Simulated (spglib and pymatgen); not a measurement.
# CaCd3O4 structure problem

The cell below is in an arbitrary setting: basis, origin, orientation and order of atoms are not standard.

```xyz
8
Lattice="-3.3337 -4.7339 3.3705 6.6673 0.0000 0.0000 -6.6673 0.0000 3.3705" Properties=species:S:1:pos:R:3 pbc="T T T"
Ca     3.6002    -1.5551     2.0748
Cd     0.2666    -1.5551     2.0748
Cd    -1.4002    -3.9221     3.7600
Cd     1.9334    -3.9221     3.7600
O     -6.4007    -3.9168     5.4453
O     -4.7241    -1.5551     3.7600
O     -3.0671    -3.9274     5.4453
O     -1.4100    -1.5551     3.7600
```

### Question
Find the space group, the conventional cell and the occupied Wyckoff positions.

### Answer
Orthorhombic, point group mmm, Pearson symbol oS16; the primitive cell holds 8 atoms. Sites, in one of the equivalent choices of origin:

Space group Cmmm (No. 65); a = 6.667 Å, b = 9.468 Å, c = 3.370 Å, α = 90.00°, β = 90.00°, γ = 90.00°

```csv
atom,site,symmetry,x,y,z
Ca,2b,mmm,0.0000,0.5000,0.0000
Cd,4f,..2/m,0.2500,0.2500,0.5000
Cd,2a,mmm,0.0000,0.0000,0.0000
O,4i,m2m,0.0000,0.2494,0.0000
O,4h,2mm,0.2485,0.5000,0.5000
```

Coordinates from mp-760403 of the Materials Project (computed, not measured). By spglib and pymatgen, symprec 0.01 Å.
